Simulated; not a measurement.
Band structure of FeH₃ (Pm-3n, 8 atoms in the cell).

```
FeH3
1.0
    3.28473     0.00000     0.00000
    0.00000     3.28473     0.00000
    0.00000     0.00000     3.28473
Fe H
2 6
Direct
  0.50000   0.50000   0.50000
  0.00000   0.00000   0.00000
  0.50000   0.00000   0.75000
  0.50000   0.00000   0.25000
  0.75000   0.50000   0.00000
  0.25000   0.50000   0.00000
  0.00000   0.75000   0.50000
  0.00000   0.25000   0.50000
```
Moments meant for the start (each program seeds them in its own way; μB, in the order of the atoms Fe Fe H H H H H H): 4.0 4.0 0.0 0.0 0.0 0.0 0.0 0.0.

Computed with LDA (PW92), PAW files made with PBE (plane waves).

Settings: kpoints.mp_grid.grid = 8 8 8; hamiltonian.xc = lda; hamiltonian.pseudopotentials = {kind: paw} (the program's default PAW files); magnetization.spin_polarized = true; scf.occupations.method = gaussian; scf.occupations.width = 0.05 eV; kpoints.band_path.npoints = 8.

The starting cell comes from a database of computed structures (which also holds hypothetical and non-ambient phases and stackings), without a prior relaxation at this level. The moments shrank to a small part of their start, a low-spin state that need not be the lowest. The program warned that a starting moment was not kept.

Levels in eV from the Fermi level, bands 17 to 24 of the first spin channel:
```
point     17     18     19     20     21     22    23    24
-----  -----  -----  -----  -----  -----  -----  ----  ----
Γ      -0.49  -0.49  -0.49  -0.16  -0.16  -0.16  4.86  4.86
X      -1.05  -1.05  -0.56  -0.56   3.98   3.98  4.43  4.43
M      -0.64  -0.64   0.04   0.05   0.94   1.87  1.87  6.81
R      -0.58  -0.58   1.54   1.54   1.54   1.54  1.54  1.54
```

Bands cross the Fermi level along this path, so the cell is metallic at this level.

The net moment of the cell came out as 0.36 μB.

Keys are those of the program.
